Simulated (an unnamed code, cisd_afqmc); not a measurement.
Species: AlH2, charge 0, doublet. AlH2 (SMILES [AlH2], doublet).
B3LYP-D3(BJ)/def2-TZVP minimum from the unnamed code:
```xyz
3

Al     0.0874     0.0163     0.0646
H     -0.3521    -1.4588    -0.3706
H     -0.7845     1.2463    -0.4697
```
Charge 0, spin multiplicity 2.

Atomisation energy term by term, kcal/mol (programs: unnamed code, cisd_afqmc). Radicals and triplets start from unrestricted determinants; spin-orbit coupling is neglected. Cores are frozen in correlated methods. Rows without X2C or -DK are non-relativistic. The Monte Carlo rows (phaseless AFQMC, CISD trial, step 0.005/hartree) carry one-sigma bars that omit the constraint's bias. Outlying blocks are dropped, and bars are widened where a walk drifts. Over all cases where full CI ran beside it in this data, AFQMC minus full CI had a median of +0.1 mEh and passed +0.4 mEh in a tenth of the cases. CBS(X,Y): correlation extrapolated as X^-3, Hartree-Fock from the larger set (Q,5: extrapolated as (X+1)exp(-9√X)). A bracket is a step between two methods taken in the basis named. 'core' is core correlation in cc-pwCVTZ (1s frozen past Ne), 'X2C' scalar relativity in cc-pVTZ-DK, both at CCSD(T). Full CI freezes restricted core orbitals, also for open shells; the composite that ends in it estimates full CI at the basis-set limit. For partners of very few electrons the exact lower level stands in for a higher one. The spin of H2Al ([AlH2], doublet) was assumed, and the state is the lowest solution found for it.

| term | basis | kcal/mol |
|---|---|---|
| Hartree-Fock | CBS(cc-pV(Q+d)Z,cc-pV(5+d)Z) | 100.40 |
| CCSD correlation | CBS(cc-pV(Q+d)Z,cc-pV(5+d)Z) | 24.47 |
| (T) | CBS(cc-pV(Q+d)Z,cc-pV(5+d)Z) | 0.29 |
| CCSDT(Q) - CCSD(T) | cc-pV(5+d)Z | 0.05 |
| FCI - CCSDT(Q) | cc-pV(T+d)Z | 0.00 |
| core correlation | cc-pwCVTZ | -0.92 |
| scalar relativity | X2C, cc-pVTZ-DK | -0.34 |
| minus zero-point energy | B3LYP-D3(BJ)/def2-TZVP, harmonic | -6.35 |
| sum: D0 |  | 117.6 |

The step beyond CCSD(T) by other levels: FCI in cc-pV(D+d)Z 0.05; CCSDTQ in cc-pV(D+d)Z 0.06; AFQMC/CISD in cc-pV(D+d)Z 0.02 ± 0.07; CCSDT(Q) in cc-pV(D+d)Z 0.06; FCI in cc-pV(T+d)Z 0.03; CCSDTQ in cc-pV(T+d)Z 0.04; CCSDT(Q) in cc-pV(T+d)Z 0.03; CCSDT(Q) in cc-pV(Q+d)Z 0.05 kcal/mol.
